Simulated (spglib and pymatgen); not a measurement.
```yaml
crystal:
  lattice:
    - [2.95815, 1.70789, 5.86320]
    - [-2.95815, 1.70789, 5.86320]
    - [0.00000, -3.41578, 5.86320]
  atoms:
    - { symbol: Ti, position: [0.00000, 0.00000, 0.00000] }
    - { symbol: Ti, position: [0.66936, 0.66936, 0.66936] }
    - { symbol: Ti, position: [0.33064, 0.33064, 0.33064] }
    - { symbol: V, position: [0.50000, 0.50000, 0.50000] }
    - { symbol: S, position: [0.41350, 0.08652, 0.74724] }
    - { symbol: S, position: [0.58650, 0.91348, 0.25276] }
    - { symbol: S, position: [0.74724, 0.41350, 0.08652] }
    - { symbol: S, position: [0.25276, 0.58650, 0.91348] }
    - { symbol: S, position: [0.08652, 0.74724, 0.41350] }
    - { symbol: S, position: [0.91348, 0.25276, 0.58650] }
```

Q: Convert this structure to an XYZ file.

A: 
```xyz
10
Lattice="2.9581 1.7079 5.8632 -2.9581 1.7079 5.8632 0.0000 -3.4158 5.8632" Properties=species:S:1:pos:R:3 pbc="T T T"
Ti     2.9581     1.7079     5.8632
Ti     0.0000     0.0000    11.7737
Ti     0.0000     0.0000     5.8159
V      0.0000     0.0000     8.7948
S      0.9673    -1.6984     7.3129
S     -0.9673     1.6984    10.2767
S      0.9873     1.6869     7.3129
S     -0.9873    -1.6869    10.2767
S     -1.9545     0.0115     7.3129
S      1.9545    -0.0115    10.2767
```

Coordinates from mp-1217148 of the Materials Project (computed, not measured). Analysis: spglib and pymatgen, 0.01 Å.
